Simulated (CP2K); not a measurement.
The C K edge of trifluoromethylpyrazine was computed by TDDFT (CP2K XAS_TDP, aug-cc-pVDZ, TDA) at these levels: PBEh(45%), PBEh(45%) + GW2X and PBEh(60%). The first three lines of C2 (bonded to C and 3 F) with a strength over 0.0015, energy in eV and strength:

| run | first | second | third |
| --- | --- | --- | --- |
| 1 | 292.98 (0.071) | 293.88 (0.098) | 295.52 (0.007) |
| 2 | 295.46 (0.035) | 296.80 (0.015) | 296.99 (0.074) |
| 3 | 288.70 (0.036) | 290.05 (0.015) | 290.24 (0.075) |

Which run is which?

Run 1: PBEh(60%) (60 % exact exchange). Run 2: PBEh(45%) + GW2X (45 % exact exchange). Run 3: PBEh(45%) (45 % exact exchange). Self-interaction lifts the core level, so the uncorrected lines rise with the share of exact exchange. The GW2X run keeps the spacings of its parent: 1.34 eV between the first two lines in run 2, 1.35 eV in run 3. Its shift is +6.76 eV, since the Kohn–Sham level at this share of exchange lies that far above the quasiparticle level.

Wall times in the study that this comes from, which may hold more runs than are used here (CP2K, core-level spectrum, C5H3F3N2, 13 atoms, basis aug-cc-pVDZ), all on 2 threads of Arm Neoverse V2, shared host:

| level | runs | wall time |
| --- | --- | --- |
| PBEh(45%), all-electron | 2 | 67 s to 2.3 min each |
| PBEh(60%), all-electron | 1 | 2.3 min |

[Hosts, paths, dates, database ids (printed as entryN), source tags and the programs' standing remarks are cut or masked in the printed files.]
